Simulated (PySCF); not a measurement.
Gas-phase reaction: 3 GeHCl₃ = GeH₃Cl + 2 GeCl₂ + 4 Cl

Energies from PySCF, thermal terms from the rigid-rotor harmonic-oscillator model, ideal gas at 1 bar. † marks an energy on the PBE0/def2-TZVP geometry and frequencies. MP2 and CCSD(T) freeze the core. Open shells (unrestricted): Cl (multiplicity 2); the rest are closed-shell singlets. Spin-orbit splitting is ignored; it lowers the true energy and changes the entropy of Cl. B3LYP is the form with VWN-RPA correlation. Ge: all electrons, no relativistic terms. MP2 isn't extrapolated to the basis-set limit. CCSD(T) isn't extrapolated to the basis-set limit.

CCSD(T)/def2-TZVPP† gives ΔH°(298 K) = 1181 kJ.

**Question.** What do MP2/def2-TZVPP†, LDA/def2-TZVP†, B3LYP/def2-TZVP† give?

**Answer.** MP2/def2-TZVPP†: 1274 kJ; LDA/def2-TZVP†: 1395 kJ; B3LYP/def2-TZVP†: 1072 kJ. For scale, ΔH°(298 K) is 1181 kJ at this level, 1197 kJ at ωB97M-V/def2-TZVP†, and runs from 823 to 1395 kJ over the 20 levels computed.
